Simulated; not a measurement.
Computed with PBE + D3(BJ) (plane waves, PAW).

Input of a path-integral MD segment:

Input for a build of the program from before 0.2:
```yaml
crystal:
  lattice:
    - [7.51935, 0.0, 0.0]
    - [0.0, 8.682598, 0.0]
    - [0.0, 0.0, 6.621007]
  atoms:
    - { symbol: B, position_ang: [-0.03507204, 1.6666895, 1.64378339] }
    - { symbol: B, position_ang: [1.23708239, 1.08416818, 4.95064273] }
    - { symbol: N, position_ang: [-0.00204499, 1.794841, 4.89337836] }
    - { symbol: N, position_ang: [1.18383394, 0.92726481, 1.47487316] }
    - { symbol: B, position_ang: [1.27362856, 3.81488416, 1.56246487] }
    - { symbol: B, position_ang: [-0.02910701, 3.25859735, 5.01150614] }
    - { symbol: N, position_ang: [1.26647206, 3.97645498, 5.03670217] }
    - { symbol: N, position_ang: [-0.02599313, 3.10088218, 1.65440759] }
    - { symbol: B, position_ang: [0.02019445, 6.02015657, 1.49900639] }
    - { symbol: B, position_ang: [1.26282756, 5.44688519, 4.96577948] }
    - { symbol: N, position_ang: [0.00083752, 6.17968644, 4.96012406] }
    - { symbol: N, position_ang: [1.26597375, 5.2855422, 1.61842964] }
    - { symbol: B, position_ang: [1.23455889, 8.17852535, 1.47944974] }
    - { symbol: B, position_ang: [-0.00665842, 7.64508991, 4.94150777] }
    - { symbol: N, position_ang: [1.26754755, 8.30492753, 5.0312696] }
    - { symbol: N, position_ang: [-0.04235653, 7.44224952, 1.44597993] }
    - { symbol: B, position_ang: [2.48476172, 1.62060004, 1.58831077] }
    - { symbol: B, position_ang: [3.80084513, 1.07905862, 5.05449853] }
    - { symbol: N, position_ang: [2.53604629, 1.80546529, 4.9922802] }
    - { symbol: N, position_ang: [3.7416145, 0.94162081, 1.55421508] }
    - { symbol: B, position_ang: [3.79851865, 3.81613994, 1.66576254] }
    - { symbol: B, position_ang: [2.49228041, 3.2502628, 4.85067809] }
    - { symbol: N, position_ang: [3.78048646, 3.97618698, 4.82737187] }
    - { symbol: N, position_ang: [2.49450214, 3.08681774, 1.59288242] }
    - { symbol: B, position_ang: [2.51932791, 5.96219597, 1.56369431] }
    - { symbol: B, position_ang: [3.82279475, 5.40528559, 4.90755606] }
    - { symbol: N, position_ang: [2.56610214, 6.08298218, 4.91242008] }
    - { symbol: N, position_ang: [3.78519913, 5.26326321, 1.53080351] }
    - { symbol: B, position_ang: [3.81423769, 8.13746923, 1.68054792] }
    - { symbol: B, position_ang: [2.54384436, 7.60498465, 4.9424079] }
    - { symbol: N, position_ang: [3.78692463, 8.31046032, 5.05336419] }
    - { symbol: N, position_ang: [2.49958471, 7.45817444, 1.61075332] }
    - { symbol: B, position_ang: [5.02315785, 1.63603197, 1.68099453] }
    - { symbol: B, position_ang: [6.25242042, 1.14644703, 4.97483423] }
    - { symbol: N, position_ang: [5.040421, 1.80127096, 5.03332943] }
    - { symbol: N, position_ang: [6.22103082, 0.95080176, 1.78180371] }
    - { symbol: B, position_ang: [6.24551399, 3.8066399, 1.71015946] }
    - { symbol: B, position_ang: [4.99276588, 3.28606067, 5.06258948] }
    - { symbol: N, position_ang: [6.25154677, 4.0234937, 5.11988432] }
    - { symbol: N, position_ang: [5.02035685, 3.07761195, 1.83606617] }
    - { symbol: B, position_ang: [5.04022963, 5.99571831, 1.68141193] }
    - { symbol: B, position_ang: [6.29741365, 5.45053217, 5.02229465] }
    - { symbol: N, position_ang: [5.02842311, 6.14609955, 5.03513373] }
    - { symbol: N, position_ang: [6.26988927, 5.24524804, 1.59189553] }
    - { symbol: B, position_ang: [6.27094895, 8.18429071, 1.64042813] }
    - { symbol: B, position_ang: [5.01295634, 7.57051171, 4.9946171] }
    - { symbol: N, position_ang: [6.18932939, 8.38488375, 4.85877756] }
    - { symbol: N, position_ang: [5.04011266, 7.4638146, 1.79933499] }
kpoints:
  mp_grid: { grid: [1, 1, 1] }
basis:
  ecutwfc: 420
  ecutrho_ratio: 4
  xc_grid: 2
hamiltonian:
  xc: pbe
  pseudopotentials: { kind: paw }
  dispersion: d3bj
scf:
  occupations: { method: fermi_dirac, width: 0.0259 }
  n_bands: 107
  lower_state_search: "off"
md:
  timestep: 0.6
  n_steps: 386
  ensemble: nvt_langevin
  temperature: 300.0
  friction: 0.0495
  initial_velocities: maxwell_boltzmann
  seed: 789979
  beads: auto
  quantum_up_to: 1650.0
output:
  stress: true
```

Lines of its output, one a step:

```
9 beads hold the quantum spread of springs up to 1650 cm⁻¹ to 0.77 % (root mean square; 2.2 % at the most)
md step     0: t =     0.00 fs  T =   293.8 K  F+E_penalty+E_count = -13020.39832744 eV  E_kin = 1.822566 eV  of the centre of 9 beads  E_kin of the nuclei = 1.861344 eV  beads 0.0000 Å about it  conserved = -13003.56276915 eV  P_inst = 0.6564 GPa  (7 SCF iter…
md step     1: t =     0.60 fs  T =   281.0 K  F+E_penalty+E_count = -13020.34869734 eV  E_kin = 1.743397 eV  of the centre of 9 beads  E_kin of the nuclei = 1.917594 eV  beads 0.0077 Å about it  conserved = -13003.56170674 eV  P_inst = 0.7146 GPa  (63 SCF ite…
md step     2: t =     1.20 fs  T =   275.2 K  F+E_penalty+E_count = -13020.20803521 eV  E_kin = 1.707771 eV  of the centre of 9 beads  E_kin of the nuclei = 2.063882 eV  beads 0.0148 Å about it  conserved = -13003.56008495 eV  P_inst = 0.8466 GPa  (63 SCF ite…
md step     3: t =     1.80 fs  T =   281.9 K  F+E_penalty+E_count = -13020.01944991 eV  E_kin = 1.749163 eV  of the centre of 9 beads  E_kin of the nuclei = 2.263734 eV  beads 0.0209 Å about it  conserved = -13003.56003871 eV  P_inst = 1.0153 GPa  (63 SCF ite…
md step     4: t =     2.40 fs  T =   283.0 K  F+E_penalty+E_count = -13019.82046345 eV  E_kin = 1.756064 eV  of the centre of 9 beads  E_kin of the nuclei = 2.486648 eV  beads 0.0262 Å about it  conserved = -13003.55836334 eV  P_inst = 1.1900 GPa  (63 SCF ite…
md step     5: t =     3.00 fs  T =   312.0 K  F+E_penalty+E_count = -13019.62827055 eV  E_kin = 1.935494 eV  of the centre of 9 beads  E_kin of the nuclei = 2.703680 eV  beads 0.0307 Å about it  conserved = -13003.55858023 eV  P_inst = 1.3586 GPa  (63 SCF ite…
md step     6: t =     3.60 fs  T =   326.2 K  F+E_penalty+E_count = -13019.44713975 eV  E_kin = 2.023770 eV  of the centre of 9 beads  E_kin of the nuclei = 2.898490 eV  beads 0.0343 Å about it  conserved = -13003.55891734 eV  P_inst = 1.5145 GPa  (63 SCF ite…
md step     7: t =     4.20 fs  T =   326.5 K  F+E_penalty+E_count = -13019.29743380 eV  E_kin = 2.025992 eV  of the centre of 9 beads  E_kin of the nuclei = 3.061630 eV  beads 0.0372 Å about it  conserved = -13003.56038727 eV  P_inst = 1.6405 GPa  (63 SCF ite…
md step     8: t =     4.80 fs  T =   309.9 K  F+E_penalty+E_count = -13019.16404844 eV  E_kin = 1.922912 eV  of the centre of 9 beads  E_kin of the nuclei = 3.207529 eV  beads 0.0397 Å about it  conserved = -13003.55924829 eV  P_inst = 1.7496 GPa  (63 SCF ite…
md step     9: t =     5.40 fs  T =   301.8 K  F+E_penalty+E_count = -13019.03355131 eV  E_kin = 1.872623 eV  of the centre of 9 beads  E_kin of the nuclei = 3.346867 eV  beads 0.0419 Å about it  conserved = -13003.55950460 eV  P_inst = 1.8576 GPa  (63 SCF ite…
md step    10: t =     6.00 fs  T =   292.8 K  F+E_penalty+E_count = -13018.90848119 eV  E_kin = 1.816815 eV  of the centre of 9 beads  E_kin of the nuclei = 3.477596 eV  beads 0.0439 Å about it  conserved = -13003.55989267 eV  P_inst = 1.9609 GPa  (63 SCF ite…
md step    11: t =     6.60 fs  T =   282.2 K  F+E_penalty+E_count = -13018.79970427 eV  E_kin = 1.751137 eV  of the centre of 9 beads  E_kin of the nuclei = 3.589363 eV  beads 0.0455 Å about it  conserved = -13003.55954437 eV  P_inst = 2.0455 GPa  (63 SCF ite…
md step    12: t =     7.20 fs  T =   269.0 K  F+E_penalty+E_count = -13018.72699195 eV  E_kin = 1.668779 eV  of the centre of 9 beads  E_kin of the nuclei = 3.665535 eV  beads 0.0467 Å about it  conserved = -13003.55986697 eV  P_inst = 2.0987 GPa  (63 SCF ite…
md step    13: t =     7.80 fs  T =   273.0 K  F+E_penalty+E_count = -13018.68931664 eV  E_kin = 1.693958 eV  of the centre of 9 beads  E_kin of the nuclei = 3.708903 eV  beads 0.0477 Å about it  conserved = -13003.56090043 eV  P_inst = 2.1248 GPa  (63 SCF ite…
md step    14: t =     8.40 fs  T =   281.6 K  F+E_penalty+E_count = -13018.66971880 eV  E_kin = 1.747045 eV  of the centre of 9 beads  E_kin of the nuclei = 3.729924 eV  beads 0.0483 Å about it  conserved = -13003.56119945 eV  P_inst = 2.1361 GPa  (63 SCF ite…
md step    15: t =     9.00 fs  T =   273.9 K  F+E_penalty+E_count = -13018.65861524 eV  E_kin = 1.699717 eV  of the centre of 9 beads  E_kin of the nuclei = 3.739763 eV  beads 0.0486 Å about it  conserved = -13003.56225001 eV  P_inst = 2.1440 GPa  (63 SCF ite…
md step    16: t =     9.60 fs  T =   303.2 K  F+E_penalty+E_count = -13018.63895231 eV  E_kin = 1.880948 eV  of the centre of 9 beads  E_kin of the nuclei = 3.762125 eV  beads 0.0488 Å about it  conserved = -13003.56076648 eV  P_inst = 2.1577 GPa  (63 SCF ite…
md step    17: t =    10.20 fs  T =   298.7 K  F+E_penalty+E_count = -13018.61982160 eV  E_kin = 1.853504 eV  of the centre of 9 beads  E_kin of the nuclei = 3.784187 eV  beads 0.0490 Å about it  conserved = -13003.56070242 eV  P_inst = 2.1673 GPa  (63 SCF ite…
md step    18: t =    10.80 fs  T =   307.1 K  F+E_penalty+E_count = -13018.61146149 eV  E_kin = 1.905692 eV  of the centre of 9 beads  E_kin of the nuclei = 3.803112 eV  beads 0.0492 Å about it  conserved = -13003.55987973 eV  P_inst = 2.1724 GPa  (63 SCF ite…
md step    19: t =    11.40 fs  T =   301.3 K  F+E_penalty+E_count = -13018.61992292 eV  E_kin = 1.869452 eV  of the centre of 9 beads  E_kin of the nuclei = 3.810492 eV  beads 0.0493 Å about it  conserved = -13003.56263340 eV  P_inst = 2.1610 GPa  (63 SCF ite…
md step    20: t =    12.00 fs  T =   306.9 K  F+E_penalty+E_count = -13018.61190080 eV  E_kin = 1.904438 eV  of the centre of 9 beads  E_kin of the nuclei = 3.838414 eV  beads 0.0496 Å about it  conserved = -13003.56201253 eV  P_inst = 2.1603 GPa  (63 SCF ite…
md step    21: t =    12.60 fs  T =   306.8 K  F+E_penalty+E_count = -13018.58744245 eV  E_kin = 1.903568 eV  of the centre of 9 beads  E_kin of the nuclei = 3.879123 eV  beads 0.0500 Å about it  conserved = -13003.56255848 eV  P_inst = 2.1691 GPa  (63 SCF ite…
md step    22: t =    13.20 fs  T =   352.6 K  F+E_penalty+E_count = -13018.56696077 eV  E_kin = 2.187916 eV  of the centre of 9 beads  E_kin of the nuclei = 3.908321 eV  beads 0.0501 Å about it  conserved = -13003.56314920 eV  P_inst = 2.1768 GPa  (63 SCF ite…
md step    23: t =    13.80 fs  T =   354.8 K  F+E_penalty+E_count = -13018.56717575 eV  E_kin = 2.201473 eV  of the centre of 9 beads  E_kin of the nuclei = 3.915075 eV  beads 0.0500 Å about it  conserved = -13003.56235757 eV  P_inst = 2.1722 GPa  (63 SCF ite…
md step    24: t =    14.40 fs  T =   352.7 K  F+E_penalty+E_count = -13018.61067540 eV  E_kin = 2.188593 eV  of the centre of 9 beads  E_kin of the nuclei = 3.879565 eV  beads 0.0498 Å about it  conserved = -13003.56368530 eV  P_inst = 2.1319 GPa  (63 SCF ite…
md step    25: t =    15.00 fs  T =   355.2 K  F+E_penalty+E_count = -13018.65887581 eV  E_kin = 2.203687 eV  of the centre of 9 beads  E_kin of the nuclei = 3.836325 eV  beads 0.0496 Å about it  conserved = -13003.56582738 eV  P_inst = 2.0808 GPa  (63 SCF ite…
md step    26: t =    15.60 fs  T =   376.7 K  F+E_penalty+E_count = -13018.66348624 eV  E_kin = 2.337018 eV  of the centre of 9 beads  E_kin of the nuclei = 3.830035 eV  beads 0.0496 Å about it  conserved = -13003.56428168 eV  P_inst = 2.0635 GPa  (63 SCF ite…
md step    27: t =    16.20 fs  T =   356.1 K  F+E_penalty+E_count = -13018.64638065 eV  E_kin = 2.209525 eV  of the centre of 9 beads  E_kin of the nuclei = 3.837307 eV  beads 0.0497 Å about it  conserved = -13003.56270386 eV  P_inst = 2.0681 GPa  (63 SCF ite…
md step    28: t =    16.80 fs  T =   362.7 K  F+E_penalty+E_count = -13018.63221746 eV  E_kin = 2.250203 eV  of the centre of 9 beads  E_kin of the nuclei = 3.835649 eV  beads 0.0497 Å about it  conserved = -13003.56277121 eV  P_inst = 2.0690 GPa  (63 SCF ite…
md step    29: t =    17.40 fs  T =   355.5 K  F+E_penalty+E_count = -13018.61369155 eV  E_kin = 2.205966 eV  of the centre of 9 beads  E_kin of the nuclei = 3.833143 eV  beads 0.0498 Å about it  conserved = -13003.56093650 eV  P_inst = 2.0678 GPa  (63 SCF ite…
md step    30: t =    18.00 fs  T =   355.1 K  F+E_penalty+E_count = -13018.58827750 eV  E_kin = 2.203138 eV  of the centre of 9 beads  E_kin of the nuclei = 3.824539 eV  beads 0.0500 Å about it  conserved = -13003.56195735 eV  P_inst = 2.0581 GPa  (63 SCF ite…
md step    31: t =    18.60 fs  T =   329.8 K  F+E_penalty+E_count = -13018.54702036 eV  E_kin = 2.046548 eV  of the centre of 9 beads  E_kin of the nuclei = 3.818081 eV  beads 0.0502 Å about it  conserved = -13003.56186745 eV  P_inst = 2.0521 GPa  (63 SCF ite…
md step    32: t =    19.20 fs  T =   301.0 K  F+E_penalty+E_count = -13018.47763737 eV  E_kin = 1.867414 eV  of the centre of 9 beads  E_kin of the nuclei = 3.832825 eV  beads 0.0505 Å about it  conserved = -13003.56179684 eV  P_inst = 2.0706 GPa  (63 SCF ite…
md step    33: t =    19.80 fs  T =   274.3 K  F+E_penalty+E_count = -13018.37939029 eV  E_kin = 1.701607 eV  of the centre of 9 beads  E_kin of the nuclei = 3.871532 eV  beads 0.0510 Å about it  conserved = -13003.56255478 eV  P_inst = 2.1215 GPa  (63 SCF ite…
md step    34: t =
```
